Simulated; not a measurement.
Input:

Input for the program:
```yaml
crystal:
  periodic: [false, false, false]
  atoms:
    - {symbol: B, position_ang: [-0.65915023, 0.05366372, -0.02839720]}
    - {symbol: C, position_ang: [-2.15970650, 0.17582923, -0.09304346]}
    - {symbol: Br, position_ang: [0.44894422, 1.62735313, -0.08196048]}
    - {symbol: Br, position_ang: [0.17164014, -1.67787707, 0.10869621]}
    - {symbol: H, position_ang: [-2.65662284, 1.13562907, -0.17042284]}
    - {symbol: H, position_ang: [-2.80983961, -0.69058532, -0.06508071]}
basis:
  gaussian:
    orbitals: aug-cc-pVQZ
hamiltonian:
  xc: hf
magnetization: {spin_polarized: true, initial_magnetization: 1}
```

Predict the final energy.

-5208.71856 Eh (HF/aug-cc-pVQZ). The basis has 438 functions.

It need not be the lowest isomer of its formula.
